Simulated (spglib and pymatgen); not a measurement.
Space group I-42d (No. 122); a = b = 9.7566 Å, c = 9.7704 Å, α = β = γ = 90.00°

```csv
atom,site,symmetry,x,y,z
La,16e,1,0.3205,0.0688,0.0540
Sn,4a,-4..,0.0000,0.0000,0.0000
Sb,8d,.2.,0.2500,0.1245,0.3750
```

Problem. Which reflections appear in the electron diffraction pattern down [111]?

Solution. one of each Friedel pair, out to 0.50 1/Å (kinematic intensities, thin crystal, no double diffraction; above 0.5 % of the strongest):

```csv
hkl,g (1/Å),d (Å),I (%)
1 1 -2,0.251,3.987,8.8
2 -1 -1,0.251,3.984,6.2
1 -2 1,0.251,3.984,6.2
2 0 -2,0.290,3.452,19
0 2 -2,0.290,3.452,19
2 -2 0,0.290,3.449,23
2 1 -3,0.383,2.610,100
1 2 -3,0.383,2.610,100
3 -1 -2,0.383,2.609,96
1 -3 2,0.383,2.609,96
3 -2 -1,0.383,2.608,98
2 -3 1,0.383,2.608,98
2 2 -4,0.502,1.993,65
4 -2 -2,0.502,1.992,68
2 -4 2,0.502,1.992,68
```

The structure is the DFT-relaxed one (GGA, GGA+U or r2SCAN) of Materials Project entry mp-1223181. Analysis: spglib and pymatgen, 0.01 Å.
